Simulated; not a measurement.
A self-consistent single point of a sheet of Sn (2 atoms in the cell) with the unnamed code.

Method: PBEsol, default PAW files made with PBE (plane waves; the unnamed code).

```
CELL_PARAMETERS angstrom
      4.57236     0.00000     0.00000
     -2.28618     3.95978     0.00000
      0.00000     0.00000    14.00000
ATOMIC_POSITIONS crystal
  Sn 0.99891 0.97381 0.50052
  Sn 0.66776 0.35952 0.49948
```

Reference input (self-consistent single point, DFT, PBEsol, plane waves, default PAW files made with PBE): basis.ecutwfc = 420 eV; kpoints.mp_grid.grid = 11 11 1; hamiltonian.xc = pbesol; hamiltonian.pseudopotentials = {kind: paw} (the program's default PAW files); scf.occupations.method = cold; scf.occupations.width = 0.1 eV. This run's input differs from it in these lines:

Input for the unnamed code:
```diff
@@ -17,3 +17,3 @@
 scf:
-  occupations: { method: cold, width: 0.1 eV }
+  occupations: { method: cold, width: 0.8 eV }
 output:
```

Output, abridged:

```
SCF iter   1: F=—  HF=-11897.693225 eV  |F-HF|=—  |Δ(HF+E_count)|=         —  Δρ=1.49e-3  dr2=6.18e-3  ethr=1.77e-3  ⟨swp⟩=7.7  Hψ=7334  notcnv=0
all-band conjugate gradients solve this SCF's bands
preconditioner: auto → LDOS
SCF iter   2: F=—  HF=-11897.698462 eV  |F-HF|=—  |Δ(HF+E_count)|=   5.24e-3  S|Δr|=    0.00e0  Δρ=9.37e-4  dr2=2.16e-3  ethr=2.21e-5  ⟨swp⟩=2.0  Hψ=2635  notcnv=0
SCF iter   3: F=—  HF=-11897.697395 eV  |F-HF|=—  |Δ(HF+E_count)|=   1.07e-3  S|Δr|=    0.00e0  Δρ=2.32e-4  dr2=1.71e-4  ethr=7.70e-6  ⟨swp⟩=2.0  Hψ=2093  notcnv=0
SCF iter   4: F=—  HF=-11897.697395 eV  |F-HF|=—  |Δ(HF+E_count)|=   3.45e-7  S|Δr|=    0.00e0  Δρ=5.54e-5  dr2=1.07e-5  ethr=6.09e-7  ⟨swp⟩=2.0  Hψ=2146  notcnv=0
SCF iter   5: F=—  HF=-11897.697432 eV  |F-HF|=—  |Δ(HF+E_count)|=   3.68e-5  S|Δr|=    0.00e0  Δρ=2.28e-5  dr2=1.76e-6  ethr=3.83e-8  ⟨swp⟩=2.0  Hψ=2158  notcnv=0
SCF iter   6: F=-11897.697432 eV  HF=-11897.697432 eV  |F-HF|=2.72e-8  |Δ(HF+E_count)|=   1.12e-7  S|Δr|=    0.00e0  Δρ=4.98e-6  dr2=7.69e-8  ethr=3.57e-10  ⟨swp⟩=11.4  Hψ=8618  notcnv=0
SCF 1 converged in 6 iterations: F = -11897.697432 eV  dr2 = 7.69e-8
Stability not checked (fill_not_monotonic)
Free energy (F): -11897.697432 eV
Internal energy: -11897.779007 eV  (E = F + TS)
E sigma→0 (E₀):  -11897.724624 eV
Entropy (-TS):   0.081575 eV (40.788 meV/atom)
Fermi energy:    -1.234495 eV
--- Forces (eV/Å), atoms counted from 1 ---
  atom   1  Sn    -0.80165305     3.17014126     0.03788866
  atom   2  Sn     0.80165305    -3.17014126    -0.03788866
--- Stress (GPa, compression-positive) ---
        0.224572       0.836520      -0.007334
        0.836520       4.432163       0.029005
       -0.007334       0.029005       0.000404
  P = ⅓ Tr σ = 1.5524 GPa (15.524 kbar)
  The stress holds the Pulay correction. Without it, at fixed plane waves, as pw.x and ABINIT print it: P = 1.5432 GPa
```

The run converged in 6 iterations. Against the reference run the free energy goes up by 20.2 meV/atom and the largest force goes from 3.319 to 3.270 eV/Å.

The starting cell was generated: these elements placed on a structure prototype, without a prior relaxation; it need not be a known phase or ordering of this composition. Its atoms were displaced at random. Forces in this geometry exceed 1 eV/Å.

Cost on one core of a shared machine: roughly 30 s.
